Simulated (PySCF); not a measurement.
Gas-phase reaction: 4 SnI₂ + 2 F₂O = 2 SnI₄ + O₂ + 2 SnF₂

Method: PySCF energies plus ideal-gas RRHO corrections (1 bar). † marks an energy on the PBE0/def2-TZVP geometry and frequencies; other levels use their own. MP2 and CCSD(T) freeze the core. Open shells (unrestricted): O₂ (multiplicity 3); the rest are closed-shell singlets. B3LYP is the form with VWN-RPA correlation. I, Sn: scalar-relativistic def2 core potential, no spin-orbit coupling. MP2 isn't extrapolated to the basis-set limit. CCSD(T) isn't extrapolated to the basis-set limit.

| level | ΔH°(298 K), kJ |
|---|---|
| B3LYP/def2-TZVP† | ? |
| BLYP/def2-TZVP† | -1118 |
| CCSD(T)/def2-SVP† | ? |
| MP2/def2-TZVPP† | -1379 |
| PBE/def2-SVP | -1077 |
| PBE0/def2-QZVP† | -1263 |
| PBE0/def2-SVP† | ? |
| LDA/def2-TZVP† | ? |
| ωB97X-V/def2-TZVP† | -1329 |

Question: Complete the blanks.

Answer: 
- B3LYP/def2-TZVP†, ΔH°(298 K), kJ: -1205
- CCSD(T)/def2-SVP†, ΔH°(298 K), kJ: -1266
- PBE0/def2-SVP†, ΔH°(298 K), kJ: -1179
- LDA/def2-TZVP†, ΔH°(298 K), kJ: -1175
